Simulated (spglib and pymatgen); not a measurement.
A powder of Ti3Se4 is hexagonal.

Simulated powder pattern, Cu Kα, λ = 1.54184 Å (kinematic, ideal powder, no thermal factors, no anomalous dispersion; the 18 strongest lines at most, above 1 %, up to 2θ = 90°):

```csv
2θ (°),I/Imax (%)
10.32,100
30.84,40
31.30,52
32.61,40
37.45,57
37.83,30
44.51,49
51.08,17
53.14,35
53.43,6.1
55.42,8.9
56.82,8.8
60.08,7.1
61.13,15
65.29,17
79.89,6.4
83.40,18
86.19,8.3
```

Question: Assign Miller indices and find the cell.

Answer: Centring P, a = 9.9012 Å, b = 9.9012 Å, c = 3.5763 Å, α = 90.00°, β = 90.00°, γ = 120.00°. Lines: 10.32° (1 0 -1 0), 30.84° (1 1 -2 1), 31.30° (3 0 -3 0), 32.61° (2 0 -2 1), 37.45° (2 1 -3 1)+(1 2 -3 1), 37.83° (3 1 -4 0)+(1 3 -4 0), 44.51° (2 2 -4 1), 51.08° (0002), 53.14° (3 2 -5 1)+(2 3 -5 1), 53.43° (5 0 -5 0), 55.42° (1 4 -5 1)+(4 1 -5 1), 56.82° (4 2 -6 0)+(2 4 -6 0), 60.08° (1 5 -6 0)+(5 1 -6 0), 61.13° (3 0 -3 2), 65.29° (6 0 -6 0)+(3 1 -4 2), 79.89° (4 2 -6 2)+(2 4 -6 2), 83.40° (3 5 -8 1)+(5 3 -8 1), 86.19° (6 2 -8 1)+(2 6 -8 1). The structure behind the pattern has space group P6₃/m (No. 176); the lines alone need not fix it.

Structure: Materials Project mp-9227, relaxed with DFT. (spglib and pymatgen; tolerance 0.01 Å.)
